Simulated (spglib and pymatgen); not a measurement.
NdTaO4 structure problem

An unreduced description of a crystal follows.

```yaml
crystal:
  lattice:
    - [4.61537, 5.60512, 5.40319]
    - [-0.63236, 0.00000, 5.40319]
    - [5.24773, 0.00000, 0.00000]
  atoms:
    - { symbol: Nd, position: [0.51535, 0.98166, 0.24484] }
    - { symbol: Nd, position: [0.04399, 0.95302, 0.71620] }
    - { symbol: O, position: [0.18745, 0.45004, 0.31576] }
    - { symbol: O, position: [0.18745, 0.16908, 0.82972] }
    - { symbol: O, position: [0.37189, 0.48464, 0.64528] }
    - { symbol: O, position: [0.84089, 0.41619, 0.64469] }
    - { symbol: O, position: [0.37189, 0.76560, 0.13132] }
    - { symbol: O, position: [0.84089, 0.89605, 0.19391] }
    - { symbol: O, position: [0.71845, 0.03863, 0.76713] }
    - { symbol: O, position: [0.71845, 0.51849, 0.31635] }
    - { symbol: Ta, position: [0.96771, 0.52930, 0.29248] }
    - { symbol: Ta, position: [0.59163, 0.40538, 0.66856] }
```

### Question
What is the symmetry of this crystal? Give space group, standard cell and sites.

### Answer
Monoclinic, point group 2/m, Pearson symbol mP12; the primitive cell holds 12 atoms. Sites, in one of the equivalent choices of origin:

Space group P2/c (No. 13); a = 5.2477 Å, b = 5.6051 Å, c = 5.4401 Å, α = 90.00°, β = 96.68°, γ = 90.00°

| atom | site | symmetry | x | y | z |
|---|---|---|---|---|---|
| Nd | 2e | 2 | 0.0000 | 0.2357 | 0.7500 |
| Ta | 2f | 2 | 0.5000 | 0.3120 | 0.2500 |
| O | 4g | 1 | 0.7254 | 0.4388 | 0.0101 |
| O | 4g | 1 | 0.2570 | 0.0922 | 0.1095 |

Structure: Materials Project mp-3203, relaxed with DFT. (spglib and pymatgen; tolerance 0.01 Å.)
